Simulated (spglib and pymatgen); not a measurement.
CdCu₂GeSe₄ structure problem

CdCu₂GeSe₄: tetragonal, a = 5.8344 Å, b = 5.8344 Å, c = 11.2350 Å, α = 90.00°, β = 90.00°, γ = 90.00°.

Task: Give the spacings of the planes (1 -2 3) and (213) and the angle between them.

Result: d(1 -2 3) = 2.141 Å, d(213) = 2.141 Å, angle between normals 70.9°; both lie in the zone [-9 3 5].

Task: Give the spacings of the planes (203) and (1 1 -1) and the angle between them.

Result: d(203) = 2.301 Å, d(1 1 -1) = 3.873 Å, angle between normals 71.8°; both lie in the zone [-3 5 2].

Task: Compute d for (2 3 -1) and (1 2 -2) and their interplanar angle.

Result: d(2 3 -1) = 1.602 Å, d(1 2 -2) = 2.366 Å, angle between normals 18.0°; both lie in the zone [-4 3 1].

Coordinates from mp-10967 of the Materials Project (computed, not measured). By spglib and pymatgen, symprec 0.01 Å.
